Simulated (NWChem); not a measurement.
|  | SMILES | formula | geometry optimised at |
|---|---|---|---|
| A | [OH][Ti]([F])([F])[F] | TiHOF3 | PBE0/def2-SVP |
| B | [SiH](CF)(Cl)Cl | CH3Cl2FSi | B3LYP/6-31G* (spherical d) |
| C | C/C(F)=C\F | C3H4F2 | PBE0/def2-SVP |
| D | FC(F)Br | CHBrF2 | PBE0/def2-SVP |

Task: Rank by dipole moment, lowest first, as NWChem gives it at PBE/6-31G*. Flexible species stand in one conformer each, which need not be the lowest.

Result: C (0.56 D), D (1.36 D), A (2.39 D), B (2.75 D)
